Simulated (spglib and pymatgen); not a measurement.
Simulated powder pattern, Fe Kα, λ = 1.93735 Å (kinematic, ideal powder, no thermal factors, no anomalous dispersion; the 14 strongest lines at most, above 1 %, up to 2θ = 90°):

```
2θ (°)  I/Imax (%)
------  ----------
12.52          8.6
31.87           16
32.51           15
34.36          4.7
37.27           12
41.04          100
45.51          5.4
50.55           13
51.70           11
56.78           39
70.49          5.2
72.42           20
75.22          8.7
80.35           18
```

Task: Pick the candidate that matches the pattern.
(A) Pr2Co2I, P6₃/mmc (No. 194), a = b = 4.0743 Å, c = 17.7728 Å, α = β = 90.00°, γ = 120.00°
(B) Pr3OsI3, P2₁/m (No. 11), a = 9.3365 Å, b = 4.3603 Å, c = 12.6714 Å, α = γ = 90.00°, β = 92.95°
(C) PrCoGe3, I4mm (No. 107), a = b = 4.3083 Å, c = 9.8414 Å, α = β = γ = 90.00°

Result: A, Pr2Co2I, P6₃/mmc (No. 194), a = b = 4.0743 Å, c = 17.7728 Å, α = β = 90.00°, γ = 120.00°

Other candidates: PrCoGe3, DFT-relaxed, Materials Project mp-13125; Pr3OsI3, DFT-relaxed, Materials Project mp-570779.

The structure is the DFT-relaxed one (GGA, GGA+U or r2SCAN) of Materials Project entry mp-567727. Analysis: spglib and pymatgen, 0.01 Å.
